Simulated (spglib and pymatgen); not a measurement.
```
CELL_PARAMETERS angstrom
      7.80347     4.50533     3.62988
     -7.80347     4.50533     3.62988
      0.00000    -9.01067     3.62988
ATOMIC_POSITIONS crystal
  Tb 0.50000 0.50000 0.50000
  Tb 0.29057 0.02371 0.09288
  Tb 0.70943 0.97629 0.90712
  Tb 0.09288 0.29057 0.02371
  Tb 0.90712 0.70943 0.97629
  Tb 0.02371 0.09288 0.29057
  Tb 0.97629 0.90712 0.70943
  Fe 0.00000 0.00000 0.00000
  I  0.38869 0.15988 0.46660
  I  0.61131 0.84012 0.53340
  I  0.46660 0.38869 0.15988
  I  0.53340 0.61131 0.84012
  I  0.15988 0.46660 0.38869
  I  0.84012 0.53340 0.61131
  I  0.32007 0.92726 0.77332
  I  0.67993 0.07274 0.22668
  I  0.77332 0.32007 0.92726
  I  0.22668 0.67993 0.07274
  I  0.92726 0.77332 0.32007
  I  0.07274 0.22668 0.67993
```

Problem. Convert this structure to an XYZ file.

Solution. 
```xyz
20
Lattice="7.8035 4.5053 3.6299 -7.8035 4.5053 3.6299 0.0000 -9.0107 3.6299" Properties=species:S:1:pos:R:3 pbc="T T T"
Tb     0.0000     0.0000     5.4448
Tb     2.0824     0.5790     1.4779
Tb    -2.0824    -0.5790     9.4117
Tb    -1.5427     1.5139     1.4779
Tb     1.5427    -1.5139     9.4117
Tb    -0.5398    -2.0930     1.4779
Tb     0.5398     2.0930     9.4117
Fe     7.8035     4.5053     3.6299
I      1.7855    -1.7329     3.6849
I     -1.7855     1.7329     7.2047
I      0.6080     2.4127     3.6849
I     -0.6080    -2.4127     7.2047
I     -2.3935    -0.6799     3.6849
I      2.3935     0.6799     7.2047
I     -4.7382    -1.3485     7.3347
I      4.7382     1.3485     3.5549
I      3.5369    -3.4291     7.3347
I     -3.5369     3.4291     3.5549
I      1.2013     4.7776     7.3347
I     -1.2013    -4.7776     3.5549
```

Coordinates from mp-1105605 of the Materials Project (computed, not measured). Worked out with spglib and pymatgen to 0.01 Å.
